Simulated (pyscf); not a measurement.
PySCF, gas phase, ωB97X-D3(BJ)/def2-SVP geometries.

Task: For the elementary gas-phase step GeH₂ (SMILES [GeH2]) [singlet] + H₃C–CH(CH₃)–CH₃ (SMILES CC(C)C) -> H₃C–CH(CH₃)–CH₂–GeH₃ (SMILES CC(C)[CH2][GeH3]) (singlet surface; C–H broken, C–Ge, Ge–H formed), what barrier and reaction energy does ωB97M-D3(BJ)/def2-TZVP give, measured from the separated reactants?

Result: ΔE‡ = 125.8 kJ/mol, ΔE = -134.3 kJ/mol. Zero-point energy shifts the barrier by +1.5 kJ/mol. It is an insertion, with an imaginary mode of 1281i cm⁻¹. On the reactant side the descent ends in a complex, 24.4 kJ/mol under the separated species and 141.3 kJ/mol under the saddle at ωB97X-D3(BJ)/def2-TZVP. At ωB97X-D3(BJ)/def2-TZVP the barrier from the zero used here is 116.9 kJ/mol. One saddle was located; it need not be the lowest between these sides. Elements up to Kr have no core potential and no relativistic terms here.
